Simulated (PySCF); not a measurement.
C₂Br₂ClF. Atoms are numbered in the order given.

```xyz
6

F     -2.3985    -0.2676     0.0000
C     -1.1579    -0.7455     0.0000
Cl    -1.0800    -2.4615     0.0000
C     -0.0787     0.0780     0.0000
Br    -0.3324     1.9462     0.0000
Br     1.6857    -0.5674     0.0000
```

Coordinates come from a PBE-D3(BJ)/def2-SVP optimisation. The structure was generated by enumeration, and PubChem lists no compound with its InChIKey, so it may never have been made.

Computed with PySCF with TDA-PBE/def2-SVPD.

Vertical excitations. Isolated molecule, no solvent. State labels are in the subgroup Cs.

### Question
Estimate the UV-visible absorptions. (An estimate is asked for; the answer gives what the named calculation found.)

### Answer

```json
[
 {"state": "S1", "symmetry": "A\"", "energy (eV)": "4.20", "λ (nm)": "295", "f": "0.000", "main pairs": "HOMO→LUMO 99 %"},
 {"state": "S2", "symmetry": "A\"", "energy (eV)": "4.44", "λ (nm)": "279", "f": "0.000", "main pairs": "HOMO→LUMO+2 99 %"},
 {"state": "S3", "symmetry": "A'", "energy (eV)": "5.34", "λ (nm)": "232", "f": "0.018", "main pairs": "HOMO−1→LUMO 86 %"},
 {"state": "S4", "symmetry": "A\"", "energy (eV)": "5.41", "λ (nm)": "229", "f": "0.000", "main pairs": "HOMO−1→LUMO+1 100 %"},
 {"state": "S5", "symmetry": "A'", "energy (eV)": "5.52", "λ (nm)": "225", "f": "0.005", "main pairs": "HOMO−1→LUMO+2 84 %"},
 {"state": "S6", "symmetry": "A\"", "energy (eV)": "5.68", "λ (nm)": "218", "f": "0.000", "main pairs": "HOMO−2→LUMO 89 %"},
 {"state": "S7", "symmetry": "A\"", "energy (eV)": "5.80", "λ (nm)": "214", "f": "0.005", "main pairs": "HOMO→LUMO+3 88 %"},
 {"state": "S8", "symmetry": "A'", "energy (eV)": "5.85", "λ (nm)": "212", "f": "0.303", "main pairs": "HOMO→LUMO+1 73 %"},
 {"state": "S9", "symmetry": "A\"", "energy (eV)": "5.96", "λ (nm)": "208", "f": "0.000", "main pairs": "HOMO−2→LUMO+2 96 %"},
 {"state": "S10", "symmetry": "A'", "energy (eV)": "6.07", "λ (nm)": "204", "f": "0.065", "main pairs": "HOMO−2→LUMO+1 72 %, HOMO−3→LUMO+2 12 %"},
 {"state": "T1", "symmetry": "A'", "energy (eV)": "3.61", "λ (nm)": "343", "f": "0", "main pairs": "HOMO→LUMO+1 98 %"},
 {"state": "T2", "symmetry": "A\"", "energy (eV)": "3.74", "λ (nm)": "331", "f": "0", "main pairs": "HOMO→LUMO 100 %"},
 {"state": "T3", "symmetry": "A\"", "energy (eV)": "4.07", "λ (nm)": "304", "f": "0", "main pairs": "HOMO→LUMO+2 99 %"},
 {"state": "T4", "symmetry": "A'", "energy (eV)": "4.79", "λ (nm)": "259", "f": "0", "main pairs": "HOMO−1→LUMO 98 %"}
]
```
Triplets are in the Tamm–Dancoff approximation.
